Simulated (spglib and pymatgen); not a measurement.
SiP$_{2}$O$_{7}$: monoclinic, a = 4.3452 Å, b = 7.2354 Å, c = 6.3555 Å, α = 90.00°, β = 103.69°, γ = 90.00°.

### Question
Compute d for (3 -2 0) and (-2 3 3) and their interplanar angle.

### Answer
d(3 -2 0) = 1.312 Å, d(-2 3 3) = 1.382 Å, angle between normals 132.1°; both lie in the zone [-6 -9 5].

### Question
Give the spacings of the planes (321) and (120) and the angle between them.

### Answer
d(321) = 1.229 Å, d(120) = 2.747 Å, angle between normals 31.0°; both lie in the zone [-2 1 4].

### Question
Give the spacings of the planes (-2 0 3) and (221) and the angle between them.

### Answer
d(-2 0 3) = 1.687 Å, d(221) = 1.659 Å, angle between normals 107.8°; both lie in the zone [-3 4 -2].

Coordinates from mp-1020608 of the Materials Project (computed, not measured). Analysis: spglib and pymatgen, 0.01 Å.
